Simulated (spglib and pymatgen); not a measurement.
**Ho3In in P6₃/mmc**

Space group P6₃/mmc (No. 194); a = 6.7911 Å, b = 6.7911 Å, c = 5.5947 Å, α = 90.00°, β = 90.00°, γ = 120.00°

```
atom  site  symmetry       x       y       z
----  ----  --------  ------  ------  ------
Ho      6h       mm2  0.1711  0.3422  0.2500
In      2d      -6m2  0.6667  0.3333  0.2500
```

Question: Generate every atomic position in the conventional cell.

Answer: 8 atoms, in fractional coordinates:

```
atom       x       y       z
----  ------  ------  ------
Ho    0.1711  0.3422  0.2500
Ho    0.1711  0.8289  0.2500
Ho    0.3422  0.1711  0.7500
Ho    0.6578  0.8289  0.2500
Ho    0.8289  0.1711  0.7500
Ho    0.8289  0.6578  0.7500
In    0.3333  0.6667  0.7500
In    0.6667  0.3333  0.2500
```

Structure: Materials Project mp-973465, relaxed with DFT. By spglib and pymatgen, symprec 0.01 Å.
